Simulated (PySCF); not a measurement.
Gas-phase reaction: BClF + 2 H = BH2Cl + F

Method: PySCF energies plus ideal-gas RRHO corrections (1 bar). † marks an energy on the PBE0/def2-TZVP geometry and frequencies; other levels use their own. MP2 freezes the core. 6-31G* has spherical d functions here. Open shells (unrestricted): BClF (multiplicity 2), H (multiplicity 2), F (multiplicity 2, electronic degeneracy 6); the rest are closed-shell singlets. Spin-orbit splitting is ignored; it lowers the true energy and changes the entropy of F. B3LYP is the form with VWN-RPA correlation. BH2Cl: computed as isolated molecules; such fragments, hydroxides, amides, oligomers or adducts are transient or little studied in the gas. MP2 isn't extrapolated to the basis-set limit; its ΔH°(298 K) is -122.8 kJ in def2-SVP and -132.0 kJ in def2-TZVPP. The harmonic model lacks anharmonicity and excited electronic states, which grow with temperature; levels with a mode under 35 cm⁻¹ are left out.

```tsv
level	ΔE electronic, kJ	ΔH°(298 K), kJ	ΔS°(298 K), J/K	ΔG°(1600 K), kJ
B3LYP/6-31G*	-214	-180	-99	2
HF/6-31G*	-211	-175	-99	7
M06-2X/def2-TZVP†	-194	-161	-99	20
MP2/def2-TZVPP†	-165	-132	-99	49
PBE/def2-SVP	-142	-109	-99	71
PBE/def2-TZVP†	-160	-127	-99	54
PBE0/def2-QZVP†	-189	-155	-99	26
ωB97M-V/def2-TZVP†	-212	-179	-99	2
ωB97X-V/def2-TZVP†	-212	-178	-99	3
```
ΔH° is lowest at B3LYP/6-31G* and highest at PBE/def2-SVP. No reference value is set beside these.
